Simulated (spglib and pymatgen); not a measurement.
**ErP in Fm-3m**

Space group Fm-3m (No. 225); a = b = c = 5.6021 Å, α = β = γ = 90.00°

```tsv
atom	site	symmetry	x	y	z
Er	4a	m-3m	0.0000	0.0000	0.0000
P	4b	m-3m	0.5000	0.5000	0.5000
```

In the conventional cell, repeated periodically, the Er atom at (0.0000, 0.0000, 0.0000) of the first cell is replaced by Sc; no atom relaxes.

Question: Give the symmetry of the changed crystal and its independent sites.

Answer: Cubic, point group m-3m (order 48, from 48), Pearson symbol cP8. Sites in one of the equivalent settings:

Space group Pm-3m (No. 221); a = b = c = 5.6021 Å, α = β = γ = 90.00°

```
atom  site  symmetry       x       y       z
----  ----  --------  ------  ------  ------
Sc      1a      m-3m  0.0000  0.0000  0.0000
P       3d    4/mm.m  0.0000  0.0000  0.5000
Er      3c    4/mm.m  0.0000  0.5000  0.5000
P       1b      m-3m  0.5000  0.5000  0.5000
```

Coordinates from mp-1144 of the Materials Project (computed, not measured). By spglib and pymatgen, symprec 0.01 Å.
